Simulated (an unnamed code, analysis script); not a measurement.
# SrCo2As2: E(M) from dE/dM

For SrCo2As2, rebuild E(M) from the holding fields alone, and find where a free run should settle.

Main program and level: unnamed code; PBEsol, PAW set soft_1 (files made for PBE).

## Step 1: Starting point

The structure is tetragonal, space group I4/mmm (No. 139). The conventional cell has a = 3.982 Å, b = 3.982 Å, c = 11.449 Å, α = 90.00°, β = 90.00°, γ = 90.00°. Nearest to Sr lie 8 As at 3.29 Å and 8 Co at 3.49 Å. Co has 4 As at 2.30 Å and 4 Co at 2.82 Å and 4 Sr at 3.49 Å nearest. Nearest to As lie 4 Co at 2.30 Å and 4 Sr at 3.29 Å. Farther neighbours are not listed.

The cell comes from the Materials Project, a database of computed structures, and the real compound, where it exists, may take another one.

The cell of this run holds 5 atoms, 2 of them with a starting moment; values «a cell» refer to the cell of the run in question.

## Step 2: One of the runs

The input, input.yaml:

```yaml
crystal:
  lattice:
    - [-1.9907572976, 1.9907572976, 5.7243631815]
    - [1.9907572976, -1.9907572976, 5.7243631815]
    - [1.9907572976, 1.9907572976, -5.7243631815]
  atoms:
    - { symbol: Sr, position: [0.0, 0.0, 0.0] }
    - { symbol: Co, position: [0.75, 0.25, 0.5], spin: 0.1665 }
    - { symbol: Co, position: [0.25, 0.75, 0.5], spin: 0.1665 }
    - { symbol: As, position: [0.35135471, 0.35135471, 0.0] }
    - { symbol: As, position: [0.64864529, 0.64864529, 0.0] }
magnetization:
  spin_polarized: true
  initial_magnetization: 0.333
  spin_locking: { lock_magnetization: hard }
kpoints:
  mp_grid: { grid: [14, 14, 14] }
hamiltonian:
  xc: pbesol
  pseudopotentials: { kind: paw, paw: { folder: soft_1 }, xc_functional: pbe }
scf:
  occupations: { method: fermi_dirac, width: 0.05 }
  max_iter: 120
  convergence: { dr2_threshold: 1.0e-08 }
  lower_state_search: "off"
basis:
  ecutwfc: 420.0
```

On the command line:

```sh
$ dft run input.yaml --threads 1 --pin off --max-ram 2560MiB --backend cpu --events-out ev --progress --plain --runs-dir out
```

Numbers of over 12 decimals in the logs are rounded to 6 here.

The program printed:

```text
[...]
E_nonlocal   = 334.283591
  E_hartree    = 6346.496571
  E_xc         = -499.185724
  E_vxc        = -542.599932  (∫ρ·V_xc dr)
  E_paw        = -9672.337396  (= ΣΔE_a)
  E_vpaw       = -1399.817268  (= ΣTr[D̂ρ^β])
  E_aug_tail   = -0.000066  (compensation charges beyond the density's cutoff)
  E_ewald      = -7592.403884
  E_core_change = 2.444048  (= ΣΔE_core)
  E_smearing   = -0.044457  (= −TS)
  E_closure    = -0.000000  (closes the sum)
  Σ components = -23307.438677   (vs F -23307.438677, Δ=0.00e0)
[key lines of the parts left out:]
SCF converged after 15 iterations
Magnetization: 0.3330 μB (37.1665 up, 36.8335 down)
Free energy (F): -23307.438677 eV
Fermi energy:    12.642974 (↑ 12.577876, ↓ 12.708072) eV
```

The job ended after 2.7 min (1 thread of Arm Neoverse V2, shared host; peak memory 1.3 GiB).

## Step 3: The table

The runs differ in the fixed total moment M alone. Energies count from a run without spin. The field is B = (E_F↑ − E_F↓)/2μB.

| M (μB a cell) | E (meV a cell) | B (T) |
| --- | --- | --- |
| 0.333 | -12.17 | -1125 |
| 0.667 | ? | -1199 |
| 1 | -53.32 | -466 |
| 1.333 | -51.21 | 763 |
| 1.667 | -21.98 | 2268 |
| 2 | 35.86 | 3711 |
| 2.333 | 119.43 | 4904 |
| 2.667 | 223.66 | 5862 |
| 3 | 346.10 | 6865 |

Wanted: E at M = 0.667 μB.

## Step 4: The relation

Moving δN electrons from the down to the up channel costs (E_F↑ − E_F↓) δN and raises M by 2 μB δN, so dE/dM = (E_F↑ − E_F↓)/2μB = B, and one tesla is 0.05788 meV per μB. Between neighbours the trapezoid rule gives ΔE ≈ ½ (B₁ + B₂) ΔM × 0.05788:

| from M | to M | ΔE by the rule (meV) | ΔE of the runs (meV) |
| --- | --- | --- | --- |
| 0.333 | 0.667 | -22.46 | ? |
| 0.667 | 1 | -16.05 | ? |
| 1 | 1.333 | 2.86 | 2.11 |
| 1.333 | 1.667 | 29.30 | 29.23 |
| 1.667 | 2 | 57.62 | 57.85 |
| 2 | 2.333 | 83.03 | 83.57 |
| 2.333 | 2.667 | 104.07 | 104.22 |
| 2.667 | 3 | 122.65 | 122.44 |

So E(0.667) ≈ -12.17 + ½ × (-1125 + -1199) × 0.334 × 0.05788 = -34.63 meV.

## Step 5: Where the field vanishes

B changes sign from negative to positive between 1 and 1.333 μB, a minimum of E. Linear interpolation puts B = 0 at M = 1 + 466 × 0.333 / 1229 = 1.13 μB.

## Step 6: Results

```
predicted energy                           : -34.6 meV
computed energy                            : -36.3 meV
moment at B = 0, by hand and by a free run : 1.13 and 1.14 μB
```

What this shows: The rule predicts -34.63 meV, and the run gave -36.33 meV; the trapezoid rule takes B as linear between the points. A free run settled at 1.14 μB, against 1.13 μB by hand. Only parallel starts were used; spin–orbit coupling and spin fluctuations are left out. Energies are free energies at a smearing of 0.05 eV, and with partly filled levels differences shift, at times strongly, as the smearing goes to zero. In doubt: the program's search for lower states was switched off, so a lower magnetic state than those reached may exist.

[Logs and program files are shortened in this print: banners, set-up blocks, solver, clock and traceback lines can be left out without a mark of their own.]

[Logs are printed without paths, hosts, clocks, repeated set-up lines and the standing remarks that a program may print on its own settings, such as how far it seeks lower states.]

[Hosts, paths, dates, database ids (printed as entryN), source tags and the programs' standing remarks are cut or masked in the printed files.]
